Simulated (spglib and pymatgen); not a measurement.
## NaGdS$_{2}$ structure problem

NaGdS2: trigonal, a = 4.0201 Å, b = 4.0201 Å, c = 19.8166 Å, α = 90.00°, β = 90.00°, γ = 120.00°.

Compute d for (3 -1 3) and (-1 2 1) and their interplanar angle.

d(3 -1 3) = 1.291 Å, d(-1 2 1) = 2.000 Å, angle between normals 107.4°; both lie in the zone [-7 -6 5].

Give the spacings of the planes (3 -1 -2) and (-1 -2 3) and the angle between them.

d(3 -1 -2) = 1.304 Å, d(-1 -2 3) = 1.291 Å, angle between normals 120.8°; both lie in the zone [-1 -1 -1].

Give the spacings of the planes (3 -2 -1) and (3 -1 3) and the angle between them.

d(3 -2 -1) = 1.313 Å, d(3 -1 3) = 1.291 Å, angle between normals 26.4°; both lie in the zone [-7 -12 3].

Structure: Materials Project mp-8260, relaxed with DFT. (spglib and pymatgen; tolerance 0.01 Å.)
